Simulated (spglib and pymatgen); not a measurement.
```cif
data_Au3Mg3Tm3
_chemical_formula_sum 'Tm3 Mg3 Au3'
_space_group_name_H-M_alt 'P-62m'
_space_group_IT_number 189
_space_group_name_Hall 'P -6 -2'
_cell_length_a 7.48081
_cell_length_b 7.48081
_cell_length_c 4.03478
_cell_angle_alpha 90.000
_cell_angle_beta 90.000
_cell_angle_gamma 120.000
loop_
_atom_site_label
_atom_site_type_symbol
_atom_site_symmetry_multiplicity
_atom_site_Wyckoff_symbol
_atom_site_fract_x
_atom_site_fract_y
_atom_site_fract_z
_atom_site_occupancy
Tm1 Tm 3 f 0.00000 0.58914 0.00000 1
Mg1 Mg 3 g 0.75142 0.75142 0.50000 1
Au1 Au 2 d 0.33333 0.66667 0.50000 1
Au2 Au 1 a 0.00000 0.00000 0.00000 1
```

Question: Which lines does a powder of this crystal give with Mo Kα radiation (λ = 0.71073 Å)?

Answer: Simulated powder pattern, Mo Kα, λ = 0.71073 Å (kinematic, ideal powder, no thermal factors, no anomalous dispersion; the 30 strongest lines at most, above 1 %, up to 2θ = 45°):

```tsv
2θ (°)	d (Å)	I/Imax (%)	hkl
6.29	6.479	6.4	(1 0 -1 0)
10.90	3.740	48	(1 1 -2 0)
11.91	3.425	24	(1 0 -1 1)
12.60	3.239	14	(2 0 -2 0)
14.89	2.743	67	(1 1 -2 1)
16.18	2.526	100	(2 0 -2 1)
16.69	2.449	15	(2 1 -3 0)
18.94	2.160	41	(3 0 -3 0)
19.55	2.093	38	(2 1 -3 1)
20.29	2.017	24	(0002)
21.91	1.870	17	(2 2 -4 0)
22.81	1.797	15	(3 1 -4 0)
23.09	1.776	15	(1 1 -2 2)
25.01	1.641	20	(3 1 -4 1)
26.39	1.557	8.3	(2 1 -3 2)
27.90	1.474	28	(3 0 -3 2)
29.12	1.414	11	(4 1 -5 0)
29.52	1.395	32	(3 2 -5 1)
30.03	1.372	13	(2 2 -4 2)
30.72	1.342	12	(3 1 -4 2)
30.89	1.334	6.5	(4 1 -5 1)
32.61	1.266	7.6	(1 1 -2 3)
33.25	1.242	13	(2 0 -2 3)
33.48	1.234	18	(5 0 -5 1)
35.09	1.179	6.9	(2 1 -3 3)
35.31	1.172	6.2	(4 2 -6 1)
35.75	1.158	11	(4 1 -5 2)
40.06	1.037	11	(5 2 -7 0)
41.75	0.997	11	(3 2 -5 3)
44.77	0.933	6.8	(5 0 -5 3)
```

Structure: Materials Project mp-1206259, relaxed with DFT. By spglib and pymatgen, symprec 0.01 Å.
